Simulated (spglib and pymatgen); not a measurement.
**MgNb₂O₆ structure problem**

An unreduced description of a crystal follows.

```
CELL_PARAMETERS angstrom
      0.00000     5.74581     0.00000
      0.00000     0.00000     5.06265
     14.29456     0.00000     0.00000
ATOMIC_POSITIONS crystal
  Mg 0.88221 0.15182 0.07582
  Mg 0.21091 0.65182 0.07582
  Mg 0.38221 0.15182 0.57582
  Mg 0.71091 0.65182 0.57582
  Nb 0.73135 0.65345 0.23509
  Nb 0.23135 0.65345 0.41655
  Nb 0.73135 0.65019 0.91655
  Nb 0.23135 0.65019 0.73509
  Nb 0.36177 0.15019 0.91655
  Nb 0.86177 0.15019 0.73509
  Nb 0.86177 0.15345 0.41655
  Nb 0.36177 0.15345 0.23509
  O  0.15265 0.32843 0.48087
  O  0.42336 0.82228 0.83159
  O  0.93325 0.48973 0.99727
  O  0.92336 0.82228 0.82005
  O  0.94047 0.82843 0.48087
  O  0.15265 0.97521 0.67077
  O  0.93325 0.81391 0.15437
  O  0.65987 0.31391 0.49727
  O  0.16976 0.32228 0.82005
  O  0.65987 0.98973 0.65437
  O  0.15987 0.31391 0.15437
  O  0.66976 0.32228 0.83159
  O  0.43325 0.81391 0.49727
  O  0.65265 0.97521 0.98087
  O  0.92336 0.48136 0.33159
  O  0.15987 0.98973 0.99727
  O  0.66976 0.98136 0.32005
  O  0.94047 0.47521 0.67077
  O  0.65265 0.32843 0.17077
  O  0.42336 0.48136 0.32005
  O  0.44047 0.82843 0.17077
  O  0.44047 0.47521 0.98087
  O  0.43325 0.48973 0.65437
  O  0.16976 0.98136 0.33159
```

### Question
Find the space group, the conventional cell and the occupied Wyckoff positions.

### Answer
Orthorhombic, point group mmm, Pearson symbol oP36; the primitive cell holds 36 atoms. Sites, in one of the equivalent choices of origin:

Space group Pbcn (No. 60); a = 14.2946 Å, b = 5.7458 Å, c = 5.0626 Å, α = 90.00°, β = 90.00°, γ = 90.00°

```tsv
atom	site	symmetry	x	y	z
Mg	4c	.2.	0.0000	0.1643	0.2500
Nb	8d	1	0.3407	0.1848	0.2516
O	8d	1	0.2442	0.3768	0.0795
O	8d	1	0.5786	0.3867	0.0879
O	8d	1	0.0949	0.3939	0.4266
```

The structure is the DFT-relaxed one (GGA, GGA+U or r2SCAN) of Materials Project entry mp-17953. Analysis: spglib and pymatgen, 0.01 Å.
